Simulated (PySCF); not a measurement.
Gas-phase reaction: 2 CH2F2 + C2F4 = 4 CHF2

Method: PySCF energies plus ideal-gas RRHO corrections (1 bar). † marks an energy on the PBE0/def2-TZVP geometry and frequencies. CCSD(T) freezes the core. Open shells (unrestricted): CHF2 (multiplicity 2); the rest are closed-shell singlets. CHF2: computed as isolated molecules; such fragments, hydroxides, amides, oligomers or adducts are transient or little studied in the gas. CCSD(T) isn't extrapolated to the basis-set limit.

M06-2X/def2-TZVP† gives ΔH°(298 K) = 592 kJ.

Q: What do ωB97X-V/def2-TZVP†, ωB97M-V/def2-TZVP†, CCSD(T)/def2-SVP† give?

A: ωB97X-V/def2-TZVP†: 580 kJ; ωB97M-V/def2-TZVP†: 602 kJ; CCSD(T)/def2-SVP†: 578 kJ. For scale, ΔH°(298 K) is 592 kJ at this level, 602 kJ at ωB97M-V/def2-TZVP†, and runs from 370 to 770 kJ over the 20 levels computed.
